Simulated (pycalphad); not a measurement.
CALPHAD calculation (pycalphad, COST 507 light-alloy database (1999)), 1 atm. The database dates from 1999; later assessments differ in places, in temperatures and in the compounds included. Phase fractions are per mole of atoms.

Problem. Give the equilibrium state of Al-0.869Cu-2.021Mg (wt.%) at 900 K.

Solution. FCC_A1, fraction 0.841, with 0.35 Cu, 1.5 Mg wt.%; LIQUID, fraction 0.159, with 3.6 Cu, 4.7 Mg wt.%.

Problem. Give the equilibrium state of Al-0.869Cu-2.021Mg (wt.%) at 580 K.

Solution. FCC_A1, fraction 0.989, with 0.23 Cu, 1.8 Mg wt.%; SPHASE, fraction 0.011, with 44.8 Cu, 17.1 Mg wt.%.

Database names, with the compositions (at.%) that they take in these runs: SPHASE: Al 50 Cu 25 Mg 25. FCC_A1 is fcc.
